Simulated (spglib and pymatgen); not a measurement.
A powder of Al$_{2}$Zn is trigonal.

Simulated powder pattern, Cu Kα, λ = 1.54184 Å (kinematic, ideal powder, no thermal factors, no anomalous dispersion; the 18 strongest lines at most, above 1 %, up to 2θ = 90°):

| 2θ (°) | I/Imax (%) |
|---|---|
| 12.98 | 52 |
| 26.12 | 10 |
| 37.06 | 13 |
| 39.42 | 100 |
| 39.63 | 29 |
| 45.90 | 64 |
| 53.75 | 1.6 |
| 55.38 | 8.0 |
| 66.79 | 18 |
| 67.08 | 19 |
| 68.37 | 4.0 |
| 73.02 | 3.0 |
| 78.92 | 1.3 |
| 80.41 | 11 |
| 80.55 | 20 |
| 80.82 | 11 |
| 84.84 | 9.9 |
| 85.38 | 2.9 |

Index the lines and give the lattice centring and cell parameters.

Centring P, a = b = 2.8013 Å, c = 6.8219 Å, α = β = 90.00°, γ = 120.00°. Lines: 12.98° (0001), 26.12° (0002), 37.06° (1 0 -1 0), 39.42° (0 1 -1 1)+(1 0 -1 1), 39.63° (0003), 45.90° (1 0 -1 2)+(0 1 -1 2), 53.75° (0004), 55.38° (1 0 -1 3)+(0 1 -1 3), 66.79° (1 1 -2 0), 67.08° (0 1 -1 4)+(1 0 -1 4), 68.37° (1 1 -2 1), 73.02° (1 1 -2 2), 78.92° (2 0 -2 0), 80.41° (2 0 -2 1)+(0 2 -2 1), 80.55° (1 1 -2 3), 80.82° (1 0 -1 5)+(0 1 -1 5), 84.84° (0 2 -2 2)+(2 0 -2 2), 85.38° (0006). The structure behind the pattern has space group P-3m1 (No. 164); the lines alone need not fix it.

Coordinates from mp-1206713 of the Materials Project (computed, not measured). By spglib and pymatgen, symprec 0.01 Å.
